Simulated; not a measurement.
A set of related cells and their density of states at the Fermi level.

Cell A: a slab of Ga (Cmce) cut along (010), 24 atoms, square cell of 4.58 Å (21.0 Å²), symmetry Pmna within 0.02 Å, 21.4 Å thick under 16 Å of vacuum, in-plane vectors held at the crystal's; planes from bottom to top: Ga2 × 12; all atoms within 0.5 Å of the crystal's sites, in a cell too small to show a reconstruction; spin state with PBE: run without spin, k-point mesh 10×10×1.
```
Ga
1.0
    4.58365     0.00000     0.00000
    0.00000     4.58213     0.00000
    0.00000     0.00000    36.89841
Ga
24
Direct
  0.50000   0.08757   0.25428
  0.50000   0.41656   0.36128
  0.50000   0.91788   0.32115
  0.50000   0.58671   0.21036
  0.00000   0.08344   0.36128
  0.00000   0.41243   0.25428
  0.00000   0.91329   0.21036
  0.00000   0.58212   0.32115
  0.50000   0.08280   0.46700
  0.50000   0.41772   0.57258
  0.50000   0.91720   0.53300
  0.50000   0.58228   0.42742
  0.00000   0.08228   0.57258
  0.00000   0.41720   0.46700
  0.00000   0.91772   0.42742
  0.00000   0.58280   0.53300
  0.50000   0.08212   0.67885
  0.50000   0.41329   0.78964
  0.50000   0.91243   0.74572
  0.50000   0.58344   0.63872
  0.00000   0.08671   0.78964
  0.00000   0.41788   0.67885
  0.00000   0.91656   0.63872
  0.00000   0.58757   0.74572
```

Cell B: a slab of Ga (Cmce) cut along (010), 24 atoms, square cell of 4.58 Å (21.0 Å²), symmetry Pbcm within 0.02 Å, 21.6 Å thick under 16 Å of vacuum, in-plane vectors held at the crystal's; planes from bottom to top: Ga2 × 12; all atoms within 0.5 Å of the crystal's sites, in a cell too small to show a reconstruction; spin state with PBE: run without spin, k-point mesh 10×10×1.
```
CELL_PARAMETERS angstrom
      4.58365     0.00000     0.00000
      0.00000     4.58213     0.00000
      0.00000     0.00000    37.75140
ATOMIC_POSITIONS crystal
  Ga 0.50000 0.16903 0.21346
  Ga 0.50000 0.41206 0.31317
  Ga 0.50000 0.90976 0.27365
  Ga 0.50000 0.58335 0.37735
  Ga 0.00000 0.08794 0.31317
  Ga 0.00000 0.33097 0.21346
  Ga 0.00000 0.91665 0.37735
  Ga 0.00000 0.59024 0.27365
  Ga 0.50000 0.08184 0.41625
  Ga 0.50000 0.41903 0.51933
  Ga 0.50000 0.91903 0.48067
  Ga 0.50000 0.58184 0.58375
  Ga 0.00000 0.08097 0.51933
  Ga 0.00000 0.41816 0.41625
  Ga 0.00000 0.91816 0.58375
  Ga 0.00000 0.58097 0.48067
  Ga 0.50000 0.08335 0.62265
  Ga 0.50000 0.40976 0.72635
  Ga 0.50000 0.91206 0.68683
  Ga 0.50000 0.66903 0.78654
  Ga 0.00000 0.09024 0.72635
  Ga 0.00000 0.41665 0.62265
  Ga 0.00000 0.83097 0.78654
  Ga 0.00000 0.58794 0.68683
```

Plane-wave PAW calculations with the program, its PAW set soft_1, cutoff 420 eV, 500 eV for r2SCAN. The structures are at rest with PBE, within the held lattices; other levels are single points on them. Neutral cells; Fermi-Dirac smearing of at most 0.10 eV in the solids, energies taken to zero width. The lattices are those relaxed with PBE, so at other levels the solids can be strained, which adds to the spread. Larger cells are relaxed from a start prepared with the learned potential CHGNet till forces fall under 0.03 eV/Å, which some starts already meet. Cells are local rest points, mostly with their start's symmetry. Values are for these cell sizes. The runs are scalar-relativistic, without spin-orbit coupling. A dispersion term ran beside these levels; it doesn't touch the electrons. Both spins, broadened by a Gaussian of 0.2 eV on the run's mesh.

Predict the density of states at the Fermi level (states/eV per atom) of each cell with PBE.


| system | PBE |
|---|---|
| A | 0.46 |
| B | 0.27 |

With PBE the value of A exceeds that of B by 0.19 states/eV per atom.

How do the other levels compare?


| system | r2SCAN |
|---|---|
| A | 0.44 |
| B | 0.22 |

With r2SCAN the value of A exceeds that of B by 0.22 states/eV per atom.
